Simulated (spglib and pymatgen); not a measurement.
Space group Cm (No. 8); a = 11.7688 Å, b = 4.8464 Å, c = 5.1047 Å, α = γ = 90.00°, β = 102.61°

```csv
atom,site,symmetry,x,y,z
La,2a,m,0.3716,0.5000,0.6804
Ce,2a,m,0.1366,0.0000,0.3268
Sn,2a,m,0.4130,0.0000,0.1936
Sn,2a,m,0.0863,0.5000,0.8089
Ru,2a,m,0.1855,0.0000,0.8418
Ru,2a,m,0.3070,0.5000,0.1485
```

**Question.** Decompose the zone-centre vibrations into irreducible representations and say which are IR or Raman active.

**Answer.** Point group m, 6 atoms in the primitive cell, 18 modes. Γ = 12A' + 6A''. Acoustic: 2A' + A''. IR active: 10A' + 5A''. Raman active: 10A' + 5A''. Silent: none. (Labels as in phonopy's character tables, standard setting.)

Structure: Materials Project mp-1223031, relaxed with DFT. By spglib and pymatgen, symprec 0.01 Å.
